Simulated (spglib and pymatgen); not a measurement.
## Ba₃SrIr₂O₉ structure problem

Space group C2/c (No. 15); a = 6.1091 Å, b = 10.4597 Å, c = 15.0695 Å, α = γ = 90.00°, β = 93.11°

```tsv
atom	site	symmetry	x	y	z
Ba	4e	2	0.0000	0.0115	0.2500
Ba	8f	1	0.0071	0.6661	0.0914
Sr	4a	-1	0.0000	0.0000	0.0000
Ir	8f	1	0.0253	0.3355	0.1660
O	8f	1	0.2750	0.4077	0.1081
O	4e	2	0.0000	0.4906	0.2500
O	8f	1	0.0499	0.1798	0.0959
O	8f	1	0.2276	0.2613	0.2667
O	8f	1	0.3267	0.0922	0.5739
```

Q: Which lines does a powder of this crystal give with Fe Kα radiation (λ = 1.93735 Å)?

A: Simulated powder pattern, Fe Kα, λ = 1.93735 Å (kinematic, ideal powder, no thermal factors, no anomalous dispersion; the 30 strongest lines at most, above 1 %, up to 2θ = 90°):

```
2θ (°)  d (Å)  I/Imax (%)       hkl
------  -----  ----------  --------
14.79   7.524          11     (002)
21.19   5.269         8.2     (110)
22.13   5.048          15  (-1 1 1)
22.62   4.940          15     (021)
22.79   4.902          23     (111)
31.04   3.620         7.5     (023)
31.66   3.551          15     (113)
36.03   3.132          29  (-1 1 4)
36.99   3.054          23     (024)
37.03   3.050          50     (200)
37.33   3.027         100     (130)
37.73   2.996          17     (114)
42.58   2.668          11  (-1 1 5)
43.60   2.608          13     (025)
44.43   2.562         9.6     (115)
49.39   2.319         8.0     (043)
50.08   2.289         8.8     (223)
52.06   2.207          14  (-2 2 4)
53.63   2.147          13     (044)
54.60   2.112          10     (224)
57.00   2.030          11  (-2 2 5)
58.31   1.988         9.7     (027)
59.29   1.959         9.9     (117)
64.98   1.803         6.8  (-3 1 4)
65.86   1.782         6.2  (-2 4 4)
66.94   1.756          18     (330)
67.51   1.743         9.6     (060)
73.00   1.629         8.7     (227)
78.87   1.525         6.9     (400)
79.59   1.514          16     (260)
```

Coordinates from mp-554266 of the Materials Project (computed, not measured). By spglib and pymatgen, symprec 0.01 Å.
